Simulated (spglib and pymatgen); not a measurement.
Space group I4/mmm (No. 139); a = b = 3.5344 Å, c = 9.4117 Å, α = β = γ = 90.00°

```
atom  site  symmetry       x       y       z
----  ----  --------  ------  ------  ------
Y       2a     4/mmm  0.0000  0.0000  0.0000
Co      4d      -4m2  0.0000  0.5000  0.2500
B       4e       4mm  0.0000  0.0000  0.3453
```

Task: Expand the sites to the full conventional cell.

Result: 10 atoms, in fractional coordinates:

```csv
atom,x,y,z
Y,0.0000,0.0000,0.0000
Y,0.5000,0.5000,0.5000
Co,0.0000,0.5000,0.2500
Co,0.0000,0.5000,0.7500
Co,0.5000,0.0000,0.2500
Co,0.5000,0.0000,0.7500
B,0.0000,0.0000,0.3453
B,0.0000,0.0000,0.6547
B,0.5000,0.5000,0.1547
B,0.5000,0.5000,0.8453
```

Coordinates from mp-3515 of the Materials Project (computed, not measured). (spglib and pymatgen; tolerance 0.01 Å.)
